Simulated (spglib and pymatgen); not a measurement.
Space group Pnma (No. 62); a = 11.152 Å, b = 4.033 Å, c = 11.007 Å, α = β = γ = 90.00°

```tsv
atom	site	symmetry	x	y	z
Tb	4c	.m.	0.4876	0.2500	0.1873
Tb	4c	.m.	0.1933	0.7500	0.0023
Se	4c	.m.	0.2264	0.2500	0.1954
Se	4c	.m.	0.0454	0.2500	0.8741
Se	4c	.m.	0.1186	0.7500	0.4442
```

Q: List the spots of the zero-order Laue zone for the beam along [101].

A: one of each Friedel pair, out to 0.79 1/Å (kinematic intensities, thin crystal, no double diffraction; above 0.5 % of the strongest):

```tsv
hkl	g (1/Å)	d (Å)	I (%)
2 0 -2	0.255	3.917	16
2 1 -2	0.356	2.810	16
2 -1 -2	0.356	2.810	16
3 1 -3	0.456	2.192	3.3
3 -1 -3	0.456	2.192	3.3
020	0.496	2.017	100
2 2 -2	0.558	1.793	5.1
2 -2 -2	0.558	1.793	5.1
4 1 -4	0.568	1.762	0.7
4 -1 -4	0.568	1.762	0.7
5 0 -5	0.638	1.567	0.6
5 1 -5	0.685	1.460	1.6
5 -1 -5	0.685	1.460	1.6
6 0 -6	0.766	1.306	3.4
2 3 -2	0.786	1.272	3.5
2 -3 -2	0.786	1.272	3.5
```

Structure: Materials Project mp-15257, relaxed with DFT. Worked out with spglib and pymatgen to 0.01 Å.
